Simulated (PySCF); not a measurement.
Gas-phase reaction: H2S2 + SF3 ⇌ 2 H + 3 SF

Method: PySCF energies plus ideal-gas RRHO corrections (1 bar). † marks an energy on the PBE0/def2-TZVP geometry and frequencies. Open shells (unrestricted): SF3 (multiplicity 2), H (multiplicity 2), SF (multiplicity 2); the rest are closed-shell singlets. Spin-orbit splitting is ignored; it lowers the true energy and changes the entropy of SF.

PBE0/def2-SVP† gives ΔH°(298 K) = 841 kJ.

**Question.** What do LDA/def2-TZVP†, M06-2X/def2-TZVP†, r2SCAN/def2-TZVP† give?

**Answer.** LDA/def2-TZVP†: 1055 kJ; M06-2X/def2-TZVP†: 868 kJ; r2SCAN/def2-TZVP†: 914 kJ. For scale, ΔH°(298 K) is 841 kJ at this level, 886 kJ at ωB97M-V/def2-TZVP†, and runs from 528 to 1055 kJ over the 20 levels computed.
